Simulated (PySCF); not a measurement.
Gas-phase reaction: GaCl2 + CCl3 ⇌ GaCl + CCl4

Computed with PySCF and rigid-rotor harmonic-oscillator thermochemistry at 1 bar. † marks an energy on the PBE0/def2-TZVP geometry and frequencies; other levels use their own. MP2 and CCSD(T) freeze the core. 6-31G* has spherical d functions here. Open shells (unrestricted): GaCl2 (multiplicity 2), CCl3 (multiplicity 2); the rest are closed-shell singlets. B3LYP is the form with VWN-RPA correlation. Ga: all electrons, no relativistic terms. GaCl2: computed as isolated molecules; such fragments, hydroxides, amides, oligomers or adducts are transient or little studied in the gas. MP2 isn't extrapolated to the basis-set limit. CCSD(T) isn't extrapolated to the basis-set limit.

| level | ΔH°(298 K), kJ |
|---|---|
| B3LYP/def2-TZVP† | -58 |
| CCSD(T)/def2-SVP† | -62 |
| HF/6-31G* | 29 |
| M06-2X/def2-TZVP† | -53 |
| MP2/def2-TZVPP† | … |
| PBE/def2-TZVP† | -62 |
| PBE0/def2-QZVP† | … |
| PBE0/def2-TZVP | … |
| ωB97X-V/def2-TZVP† | … |

### Question
What belongs in the gaps?

### Answer

- MP2/def2-TZVPP†, ΔH°(298 K), kJ: -77
- PBE0/def2-QZVP†, ΔH°(298 K), kJ: -48
- PBE0/def2-TZVP, ΔH°(298 K), kJ: -49
- ωB97X-V/def2-TZVP†, ΔH°(298 K), kJ: -67
